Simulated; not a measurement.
# Parameter sweep on a (110) slab of CuAu (cut from a parent of space group no. 123; 8 atoms in the cell)

```yaml
crystal:
  lattice:
    - [3.64035, 0.00000, 0.00000]
    - [0.00000, 4.09762, 0.00000]
    - [0.00000, 0.00000, 20.04720]
  atoms:
    - { symbol: Cu, position: [0.50000, 0.25000, 0.34918] }
    - { symbol: Cu, position: [0.50000, 0.75000, 0.44972] }
    - { symbol: Cu, position: [0.50000, 0.25000, 0.55028] }
    - { symbol: Cu, position: [0.50000, 0.75000, 0.65082] }
    - { symbol: Au, position: [0.00000, 0.75000, 0.34918] }
    - { symbol: Au, position: [0.00000, 0.25000, 0.44972] }
    - { symbol: Au, position: [0.00000, 0.75000, 0.55028] }
    - { symbol: Au, position: [0.00000, 0.25000, 0.65082] }
```

Base run A: PBE run with an electronic-structure code, self-consistent single point.

Its settings: kpoints.mp_grid.grid = 6 5 1; hamiltonian.xc = pbe; hamiltonian.pseudopotentials = {kind: paw} (the program's default PAW files); scf.occupations.method = cold; scf.occupations.width = 0.2 eV.

The starting cell comes from a database of computed structures (which also holds hypothetical and non-ambient phases and stackings), without a prior relaxation at this level. The slab is cut from that crystal, and its faces are unrelaxed. Its lattice was rescaled in the plane by a random factor within 2.5 % of one. Spin polarisation is off.

ΔF is the free energy per atom less that of run A. 

```tsv
run	kpoints.mp_grid.grid, kpoints.mp_grid.shift	ΔF (meV/atom)	largest force (eV/Å)	k-points
A	6 5 1, default	0.00	0.304	12
B	4 4 1, default	11.2	0.270	9
C	4 4 1, 0.5 0.5 0	17.9	0.211	4
D	5 5 1, default	12.0	0.223	9
E	5 5 1, 0.5 0.5 0	10.3	0.232	9
F	6 5 1, 0.5 0.5 0	13.9	0.188	9
G	6 6 1, default	7.1	0.264	16
H	6 6 1, 0.5 0.5 0	8.7	0.161	9
I	6 5 1, 0.5 0 0	14.5	0.202	9
```

Run B against A: The free energy goes up by 11.2 meV/atom and the largest force goes from 0.304 to 0.270 eV/Å.

Run F against A: The free energy goes up by 13.9 meV/atom and the largest force goes from 0.304 to 0.188 eV/Å.

Keys are those of the program.
